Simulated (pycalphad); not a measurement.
## Effect of Cu content in Zn-Cu

All values are pycalphad results on the COST 507 light-alloy database (1999) (1 atm), not direct measurements. These are 1990s assessments: newer ones move some temperatures and phases. Amounts are mole fractions of atoms.

Question: One of these alloys has its liquidus at 837 K, its solidus at 694 K, and holds hcp 0.59, hcp (Zn) 0.41 at 450 K. Which?
A) Zn-2.15Cu (at.%)
B) Zn-4.3Cu (at.%)
C) Zn-8.6Cu (at.%)

Answer: C, Zn-8.6Cu (at.%). The others: Zn-2.15Cu (at.%), liquidus 712, solidus 694; Zn-4.3Cu (at.%), liquidus 768, solidus 694

In Cu-Zn the hcp model also describes the ε phase near CuZn₄.
